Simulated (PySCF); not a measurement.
Gas-phase reaction: InH + InH3 + Cl2 ⇌ 2 InH2Cl

Energies from PySCF, thermal terms from the rigid-rotor harmonic-oscillator model, ideal gas at 1 bar. † marks an energy on the PBE0/def2-TZVP geometry and frequencies. MP2 freezes the core. All species are closed-shell singlets. In: scalar-relativistic def2 core potential, no spin-orbit coupling. InH, InH3, InH2Cl: computed as isolated molecules; such fragments, hydroxides, amides, oligomers or adducts are transient or little studied in the gas. MP2 isn't extrapolated to the basis-set limit.

r2SCAN/def2-TZVP† gives ΔH°(298 K) = -438 kJ.

Q: What do PBE/def2-TZVP†, MP2/def2-SVP†, MP2/def2-TZVPP† give?

A: PBE/def2-TZVP†: -395 kJ; MP2/def2-SVP†: -464 kJ; MP2/def2-TZVPP†: -440 kJ. For scale, ΔH°(298 K) is -438 kJ at this level, -424 kJ at ωB97M-V/def2-TZVP†, and runs from -464 to -317 kJ over the 18 levels computed.
